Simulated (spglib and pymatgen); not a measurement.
An unreduced description of a crystal follows.

```
Li6OsN4
1.0
    0.00000     6.68872     0.00000
    0.00000     6.68872     4.76662
    6.68872    -6.68872     4.76662
Li N Os
12 8 2
Direct
  0.49620   0.72919   0.37667
  0.49620   0.72919   0.87667
  0.23326   0.15017   0.95569
  0.75554   0.54887   0.66618
  0.07522   0.72919   0.87667
  0.97392   0.33049   0.16618
  0.07522   0.72919   0.37667
  0.47392   0.83049   0.16618
  0.65424   0.15017   0.45569
  0.25554   0.04887   0.66618
  0.23326   0.15017   0.45569
  0.65424   0.15017   0.95569
  0.68859   0.86241   0.41277
  0.94200   0.60900   0.16618
  0.44882   0.60900   0.16618
  0.04087   0.01695   0.41959
  0.02723   0.52377   0.91277
  0.78746   0.27036   0.66618
  0.28064   0.27036   0.66618
  0.70223   0.35559   0.91959
  0.36473   0.43968   0.66618
  0.36473   0.43968   0.16618
```

Determine the space group and list the independent atoms.

Tetragonal, point group 4/mmm, Pearson symbol tP22; the primitive cell holds 22 atoms. Sites, in one of the equivalent choices of origin:

Space group P4₂/nmc, origin choice 1 (No. 137); a = 6.689 Å, b = 6.689 Å, c = 4.767 Å, α = 90.00°, β = 90.00°, γ = 90.00°

| atom | site | symmetry | x | y | z |
|---|---|---|---|---|---|
| Li | 4d | 2mm. | 0.5000 | 0.0000 | 0.1092 |
| Li | 8f | ..2 | 0.2895 | 0.2895 | 0.0000 |
| Os | 2a | -4m2 | 0.0000 | 0.0000 | 0.0000 |
| N | 8g | .m. | 0.0000 | 0.2534 | 0.1693 |

Coordinates from mp-1029826 of the Materials Project (computed, not measured). By spglib and pymatgen, symprec 0.01 Å.
